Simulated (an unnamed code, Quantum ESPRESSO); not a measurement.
# The work function of Ir(100), 5 layers, one monolayer of S on bridge sites, level by level, part 2 of 5

Wanted: work functions and the surface dipole of Ir(100), 5 layers, one monolayer of S on bridge sites at several levels, with their cost.

Quantum ESPRESSO 7.5; plane-wave DFT, PBE, GBRV ultrasoft pseudopotentials; geometry and cross-check by the unnamed code with PAW datasets.

So far. Step 2 (Relaxation with the unnamed code): The relaxation lowers the energy by 30 meV an atom. Held were the atoms numbered 1, 2 and 3; the forces quoted are those on the free ones.

## (3) SCF with pw.x

A dipole correction (tefield, dipfield, eamp = 0) lets each face keep its own vacuum level; its ramp sits in the vacuum at emaxpos, and symmetry is switched off.

Level of this step: plane-wave DFT, PBE, GBRV ultrasoft pseudopotentials (Quantum ESPRESSO 7.5).

Input file scf.in:

```
&control
  prefix = 'scf'
  outdir = './out'
  pseudo_dir = './pseudo'
  calculation = 'scf'
  tprnfor = .true.
  tefield = .true.
  dipfield = .true.
/
&system
  ibrav = 0
  nat = 6
  ntyp = 2
  ecutwfc = 40
  ecutrho = 200
  occupations = 'smearing'
  smearing = 'mv'
  degauss = 0.02
  edir = 3
  emaxpos = 0.97
  eopreg = 0.04
  eamp = 0.0
/
&electrons
  conv_thr = 1e-07
  mixing_beta = 0.4
  electron_maxstep = 120
  mixing_mode = 'local-TF'
/
ATOMIC_SPECIES
  Ir  192.2170  ir_pbe_v1.2.uspp.F.UPF
  S   32.0600  s_pbe_v1.4.uspp.F.UPF
CELL_PARAMETERS angstrom
  2.71529003980000 0.00000000000000 0.00000000000000
  0.00000000000000 2.71529003980000 0.00000000000000
  0.00000000000000 0.00000000000000 26.68000000000000
ATOMIC_POSITIONS crystal
  Ir  0.000000000000 0.000000000000 0.311094452800
  Ir  0.500000000000 0.500000000000 0.383058470800
  Ir  0.000000000000 0.000000000000 0.455022488800
  Ir  0.500000000000 0.500000000000 0.528240671100
  Ir  0.000000000000 0.000000000000 0.602910029437
  S   0.500000000000 0.000000000000 0.672078422856
K_POINTS automatic
  10 10 1 0 0 0
```

Command:

```bash
$ OMP_NUM_THREADS=1 mpirun -n 4 pw.x -nk 4 -in scf.in > scf.out
```

The log of the run:

```text
Program PWSCF v.7.5 starts
[citation notice left out]

     Parallel version (MPI & OpenMP), running on       4 processor cores
     Number of MPI processes:                 4
     Threads/MPI process:                     1

     MPI processes distributed on     1 nodes
[...]
Current dimensions of program PWSCF are:
     Max number of different atomic species (ntypx) = 10
     Max number of k-points (npk) =  40000
     Max angular momentum in pseudopotentials (lmaxx) =  4
     Presently no symmetry can be used with electric field

     K-points division:     npool     =       4
     Subspace diagonalization in iterative solution of the eigenvalue problem:
     a serial algorithm will be used

     G-vector sticks info
     --------------------
     sticks:   dense  smooth     PW     G-vecs:    dense   smooth      PW
     Sum         421     341    109                63583    45511    8319

     Using Slab Decomposition

     bravais-lattice index     =            0
     lattice parameter (alat)  =       5.1312  a.u.
     unit-cell volume          =    1327.4399 (a.u.)^3
     number of atoms/cell      =            6
     number of atomic types    =            2
     number of electrons       =        81.00
     number of Kohn-Sham states=           49
     kinetic-energy cutoff     =      40.0000  Ry
     charge density cutoff     =     200.0000  Ry
     scf convergence threshold =      1.0E-07
     mixing beta               =       0.4000
     number of iterations used =            8  local-TF  mixing
     Exchange-correlation=  SLA  PW   PBX  PBC
                           (   1   4   3   4   0   0   0)

[...]
PseudoPot. # 1 for Ir read from file:
     ./pseudo/ir_pbe_v1.2.uspp.F.UPF
     Pseudo is Ultrasoft + core correction, Zval = 15.0
     Generated by new atomic code, or converted to UPF format
     Using radial grid of  983 points,  7 beta functions with:
                l(1) =   0
                l(2) =   0
                l(3) =   1
                l(4) =   1
                l(5) =   1
                l(6) =   2
                l(7) =   2
     Q(r) pseudized with  8 coefficients,  rinner =    1.400   1.400   1.400
                                                       1.400   1.400

     PseudoPot. # 2 for S  read from file:
     ./pseudo/s_pbe_v1.4.uspp.F.UPF
     Pseudo is Ultrasoft + core correction, Zval =  6.0
     Generated by new atomic code, or converted to UPF format
     Using radial grid of  907 points,  6 beta functions with:
                l(1) =   0
                l(2) =   0
                l(3) =   1
                l(4) =   1
                l(5) =   2
                l(6) =   2
     Q(r) pseudized with  8 coefficients,  rinner =    1.300   1.300   1.300
[...]
starting charge      78.4998, renormalised to      81.0000

     negative rho (up, down):  1.825E+00 0.000E+00

     Adding external electric field

     Computed dipole along edir(3) :
        Dipole               -2.0808 Ry au,         -5.2889 Debye
        Dipole field         -0.0197 Ry au,

        Potential amp.        1.9068 Ry
        Total length         48.4012 bohr

     Starting wfcs are   64 randomized atomic wfcs

     Self-consistent Calculation

     iteration #  1     ecut=    40.00 Ry     beta= 0.40
     Davidson diagonalization with overlap
     ethr =  1.00E-02,  avg # of iterations =  9.2

     negative rho (up, down):  2.017E+00 0.000E+00

     Adding external electric field

     Computed dipole along edir(3) :
        Dipole               12.9939 Ry au,         33.0272 Debye
        Dipole field          0.1230 Ry au,

        Potential amp.      -11.9075 Ry
        Total length         48.4012 bohr

     total energy              =    -847.86084394 Ry
     estimated scf accuracy    <    1561.90948353 Ry

     iteration #  2     ecut=    40.00 Ry     beta= 0.40
[...]
c_bands:  1 eigenvalues not converged
     c_bands:  2 eigenvalues not converged
     c_bands:  1 eigenvalues not converged
     c_bands:  1 eigenvalues not converged
     c_bands:  4 eigenvalues not converged
     c_bands:  3 eigenvalues not converged
     c_bands:  4 eigenvalues not converged
     c_bands:  2 eigenvalues not converged
[...]
negative rho (up, down):  1.907E+00 0.000E+00

[...]
Dipole               -6.9570 Ry au,        -17.6830 Debye
[...]
total energy              =    -646.24024892 Ry
     estimated scf accuracy    <   16282.26688821 Ry

[...]
iteration #119     ecut=    40.00 Ry     beta= 0.40
[...]
negative rho (up, down):  1.601E+00 0.000E+00

[...]
Dipole                0.3109 Ry au,          0.7903 Debye
[...]
total energy              =    -932.86856034 Ry
     estimated scf accuracy    <       1.27643191 Ry

     iteration #120     ecut=    40.00 Ry     beta= 0.40
[...]
negative rho (up, down):  1.599E+00 0.000E+00

[...]
Dipole                0.3048 Ry au,          0.7748 Debye
[...]
total energy              =    -932.87175892 Ry
     estimated scf accuracy    <       0.41825089 Ry

     End of self-consistent calculation

     convergence NOT achieved after 120 iterations: stopping

[...]
=------------------------------------------------------------------------------=
   JOB DONE.
=------------------------------------------------------------------------------=
[key lines of the parts left out:]
Dipole field          0.0029 Ry au,
```

Hardware: 4 MPI ranks of Intel Xeon Platinum 8175M at 2.50GHz (Skylake/Cascade Lake), shared host.

The run ended without convergence. The estimated SCF accuracy went from 1.56e+03 Ry in the first cycle kept to 0.418 Ry at best and 0.418 Ry in the last.

More iterations help only where the error still falls; otherwise the mixing, the start or the set-up has to change.

## (4) Self-consistent run: open boundaries by the effective screening medium

Open boundaries by another road: assume_isolated = 'esm' with bc1, the slab centred on z = 0.

Input file esm.in:

```
&control
  prefix = 'esm'
  outdir = './out'
  pseudo_dir = './pseudo'
  calculation = 'scf'
  tprnfor = .true.
/
&system
  ibrav = 0
  nat = 6
  ntyp = 2
  ecutwfc = 40
  ecutrho = 200
  occupations = 'smearing'
  smearing = 'mv'
  degauss = 0.02
  assume_isolated = 'esm'
  esm_bc = 'bc1'
/
&electrons
  conv_thr = 1e-07
  mixing_beta = 0.4
  electron_maxstep = 120
  mixing_mode = 'local-TF'
/
ATOMIC_SPECIES
  Ir  192.2170  ir_pbe_v1.2.uspp.F.UPF
  S   32.0600  s_pbe_v1.4.uspp.F.UPF
CELL_PARAMETERS angstrom
  2.71529003980000 0.00000000000000 0.00000000000000
  0.00000000000000 2.71529003980000 0.00000000000000
  0.00000000000000 0.00000000000000 26.68000000000000
ATOMIC_POSITIONS crystal
  Ir  0.000000000000 0.000000000000 -0.180491985028
  Ir  0.500000000000 0.500000000000 -0.108527967028
  Ir  0.000000000000 0.000000000000 -0.036563949028
  Ir  0.500000000000 0.500000000000 0.036654233272
  Ir  0.000000000000 0.000000000000 0.111323591609
  S   0.500000000000 0.000000000000 0.180491985028
K_POINTS automatic
  10 10 1 0 0 0
```

Command:

```bash
$ OMP_NUM_THREADS=1 mpirun -n 4 pw.x -nk 4 -in esm.in > esm.out
```

The log of the run:

```text
[banner, memory and clock lines left out]
Program PWSCF v.7.5 starts
[citation notice left out]

[...]
Message from routine setup:
[...]
bravais-lattice index     =            0
     lattice parameter (alat)  =       5.1312  a.u.
     unit-cell volume          =    1327.4399 (a.u.)^3
     number of atoms/cell      =            6
     number of atomic types    =            2
     number of electrons       =        81.00
     number of Kohn-Sham states=           49
     kinetic-energy cutoff     =      40.0000  Ry
     charge density cutoff     =     200.0000  Ry
     scf convergence threshold =      1.0E-07
     mixing beta               =       0.4000
     number of iterations used =            8  local-TF  mixing
     Exchange-correlation=  SLA  PW   PBX  PBC
                           (   1   4   3   4   0   0   0)

     Effective Screening Medium Method
     Boundary Conditions: Vacuum-Slab-Vacuum
     total charge in unit cell        =   0.0000
     grid points for fit at edges     =        4

[...]
PseudoPot. # 1 for Ir read from file:
     ./pseudo/ir_pbe_v1.2.uspp.F.UPF
     Pseudo is Ultrasoft + core correction, Zval = 15.0
     Generated by new atomic code, or converted to UPF format
     Using radial grid of  983 points,  7 beta functions with:
                l(1) =   0
                l(2) =   0
                l(3) =   1
                l(4) =   1
                l(5) =   1
                l(6) =   2
                l(7) =   2
     Q(r) pseudized with  8 coefficients,  rinner =    1.400   1.400   1.400
                                                       1.400   1.400

     PseudoPot. # 2 for S  read from file:
     ./pseudo/s_pbe_v1.4.uspp.F.UPF
     Pseudo is Ultrasoft + core correction, Zval =  6.0
     Generated by new atomic code, or converted to UPF format
     Using radial grid of  907 points,  6 beta functions with:
                l(1) =   0
                l(2) =   0
                l(3) =   1
                l(4) =   1
                l(5) =   2
                l(6) =   2
     Q(r) pseudized with  8 coefficients,  rinner =    1.300   1.300   1.300
                                                       1.300   1.300

     atomic species   valence    mass     pseudopotential
     Ir               15.00   192.21700     Ir( 1.00)
     S                 6.00    32.06000     S ( 1.00)

      4 Sym. Ops. (no inversion) found

[...]
number of k points=    36  Marzari-Vanderbilt smearing, width (Ry)=  0.0200
[...]
Dense  grid:    63583 G-vectors     FFT dimensions: (  24,  24, 240)

     Smooth grid:    45511 G-vectors     FFT dimensions: (  24,  24, 216)

     Initial potential from superposition of free atoms

     starting charge      78.4998, renormalised to      81.0000

     negative rho (up, down):  1.822E+00 0.000E+00
     Starting wfcs are   64 randomized atomic wfcs

     Self-consistent Calculation

     iteration #  1     ecut=    40.00 Ry     beta= 0.40
     Davidson diagonalization with overlap
     c_bands:  2 eigenvalues not converged
     c_bands:  1 eigenvalues not converged
     c_bands:  3 eigenvalues not converged
     c_bands:  3 eigenvalues not converged
     c_bands:  1 eigenvalues not converged
     c_bands:  3 eigenvalues not converged
     ethr =  1.00E-02,  avg # of iterations = 15.4

     negative rho (up, down):  1.798E+00 0.000E+00

     total energy              =    -911.74836401 Ry
     estimated scf accuracy    <     601.92478764 Ry

     iteration #  2     ecut=    40.00 Ry     beta= 0.40
[...]
c_bands:  5 eigenvalues not converged
     c_bands:  4 eigenvalues not converged
     c_bands:  5 eigenvalues not converged
     c_bands:  5 eigenvalues not converged
     c_bands:  2 eigenvalues not converged
     c_bands:  5 eigenvalues not converged
[...]
negative rho (up, down):  1.685E+00 0.000E+00

[...]
total energy              =    -925.99883598 Ry
     estimated scf accuracy    <     132.25053141 Ry

     iteration #  3     ecut=    40.00 Ry     beta= 0.40
[...]
negative rho (up, down):  1.633E+00 0.000E+00

[...]
total energy              =    -933.36510375 Ry
     estimated scf accuracy    <      67.84870639 Ry

     iteration #  4     ecut=    40.00 Ry     beta= 0.40
[...]
negative rho (up, down):  1.582E+00 0.000E+00

[...]
total energy              =    -932.72901613 Ry
     estimated scf accuracy    <      38.24483459 Ry

     iteration #  5     ecut=    40.00 Ry     beta= 0.40
[...]
negative rho (up, down):  1.564E+00 0.000E+00

[...]
total energy              =    -932.47799594 Ry
     estimated scf accuracy    <      15.01121879 Ry

     iteration #  6     ecut=    40.00 Ry     beta= 0.40
[...]
negative rho (up, down):  1.540E+00 0.000E+00

[...]
total energy              =    -932.44056975 Ry
     estimated scf accuracy    <       2.43746762 Ry

[...]
iteration # 54     ecut=    40.00 Ry     beta= 0.40
[...]
negative rho (up, down):  1.557E+00 0.000E+00

[...]
total energy              =    -932.86757755 Ry
     estimated scf accuracy    <       0.00000079 Ry

     iteration # 55     ecut=    40.00 Ry     beta= 0.40
[...]
negative rho (up, down):  1.557E+00 0.000E+00

[...]
total energy              =    -932.86755604 Ry
     estimated scf accuracy    <       0.00000073 Ry

     iteration # 56     ecut=    40.00 Ry     beta= 0.40
[...]
negative rho (up, down):  1.557E+00 0.000E+00

[...]
total energy              =    -932.86752052 Ry
     estimated scf accuracy    <       0.00000059 Ry

     iteration # 57     ecut=    40.00 Ry     beta= 0.40
[...]
negative rho (up, down):  1.557E+00 0.000E+00

[...]
End of self-consistent calculation

          k = 0.0000 0.0000 0.0000 (  5709 PWs)   bands (ev):

   -55.0356 -54.9258 -54.6883 -54.6390 -54.6321 -54.5847 -54.4967 -54.4879
   -54.4388 -54.3871 -54.3317 -54.2337 -53.8326 -53.7867 -53.7807 -20.9803
   -15.4488 -14.1269 -12.9270 -12.6409 -12.0313 -11.9531 -11.4253 -10.7294
    -9.9020  -9.3366  -9.0380  -8.8050  -8.5372  -8.2580  -7.7906  -7.6785
    -7.3472  -7.0124  -6.7283  -6.5355  -6.0976  -5.9902  -5.5165  -5.5070
    -5.3977  -5.0219  -4.4879  -4.1259  -4.1225  -4.1028  -3.8334  -3.0118
    -2.6237

          k = 0.0000 0.1000 0.0000 (  5669 PWs)   bands (ev):

   -55.0217 -54.9262 -54.7333 -54.6319 -54.6311 -54.5803 -54.5476 -54.4865
   -54.4439 -54.4123 -54.3313 -54.2691 -53.8312 -53.8229 -53.7781 -20.8393
   -15.1711 -13.9004 -12.7548 -12.4498 -11.8174 -11.7502 -11.1866 -10.5311
    -9.7854  -9.3183  -8.9690  -8.7327  -8.6459  -8.2419  -8.2402  -8.0955
    -7.2986  -7.1864  -6.8644  -6.4869  -6.2931  -6.1093  -5.9846  -5.5106
    -5.4693  -4.9649  -4.7859  -4.6077  -4.3314  -3.9320  -3.6592  -2.5551
    -2.2134

[...]
the Fermi energy is    -5.1051 ev

!    total energy              =    -932.86753421 Ry
     estimated scf accuracy    <       0.00000008 Ry
     smearing contrib. (-TS)   =       0.00065042 Ry
     internal energy E=F+TS    =    -932.86818463 Ry

     The total energy is F=E-TS. E is the sum of the following terms:
     one-electron contribution =   20931.65976992 Ry
     hartree contribution      =  -10476.48323666 Ry
     xc contribution           =    -260.38456103 Ry
     ewald contribution        =  -11127.66015686 Ry

     convergence has been achieved in  57 iterations

     negative rho (up, down):  1.557E+00 0.000E+00

     Forces acting on atoms (cartesian axes, Ry/au):

     atom    1 type  1   force =     0.00000000    0.00000000    0.02240978
     atom    2 type  1   force =     0.00000000    0.00000000   -0.03554415
     atom    3 type  1   force =     0.00000000    0.00000000    0.01371641
     atom    4 type  1   force =     0.00000000    0.00000000    0.00030494
     atom    5 type  1   force =     0.00000000    0.00000000   -0.00070393
     atom    6 type  2   force =     0.00000000    0.00000000    0.00003322

     Total force =     0.044208     Total SCF correction =     0.002951

[...]
```

Numbers from this step:

* free energy: -12692.3094 eV
* Fermi energy: -5.105 eV
* vacuum line at the lower end of the cell, over the Fermi level: 5.592 eV
* vacuum line at the upper end of the cell, over the Fermi level: 4.618 eV

The potential energy, planar mean oscillates, so the rows of the table below give means over windows of 2 Å about each position, cut where the curve ends. Its maxima inside the range that stand out by 2 % of the span (Å: eV): -3.9: -3.89, -1.9: -4.36, 0.0: -3.77, 2.0: -3.43, 4.0: -3.23. Its minima: -4.8: -22.3, -2.9: -23.0, -1.0: -23.0, 1.0: -22.8, 3.0: -22.8, 4.8: -17.4.

Electrostatic potential energy of an electron; zero at the Fermi level. Table of potential energy, planar mean by z; means over each step:

```
 z (Å)  potential energy, planar mean (eV)
-12.34                                5.59
-10.34                                5.59
 -8.34                                5.58
 -6.34                                2.37
 -4.34                               -13.6
 -2.34                               -14.3
 -0.34                               -14.0
  1.66                               -13.5
  3.66                               -13.0
  5.66                               -3.42
  7.66                                4.59
  9.66                                4.62
 11.66                                4.62
```

The vacuum levels are read from the outermost 0.7 Å of the cell on either side.

The run needed 57 iterations to bring the estimated error under 1e-07 Ry; the largest force on any atom, held or free, is 0.91 eV/Å.

(Part 2 of 5 ends here.)

[Logs are printed without paths, hosts, clocks, repeated set-up lines and the standing remarks that a program may print on its own settings, such as how far it seeks lower states.]

[Hosts, paths, dates, database ids (printed as entryN), source tags and the programs' standing remarks are cut or masked in the printed files.]

[Maps of the electrostatic potential energy from the unnamed code leave out the sawtooth potential of an applied field or a dipole correction, so their vacuum need not be flat; planar profiles and work functions include it.]
